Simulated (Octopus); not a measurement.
Octopus 16.4 input:

```
CalculationMode = gs
UnitsOutput = eV_Angstrom
PseudopotentialSet = hgh_lda
XCFunctional = gga_x_rpbe + gga_c_pbe
Radius = 5*angstrom
Spacing = 0.2*angstrom
ExtraStates = 1
MaximumIter = 120
%Species
 "H" | species_pseudo | set | standard
%
%Coordinates
 "H" | 0.0000*angstrom | 0.0000*angstrom | 0.3886*angstrom
 "H" | 0.0000*angstrom | 0.0000*angstrom | -0.3886*angstrom
%
```

Task: How many valence electrons does the run hold, and roughly how many grid points?

Result: 2 electrons, about 73000 points.

Task: What occupied eigenvalues does it converge to?

Result: -10.26 eV.
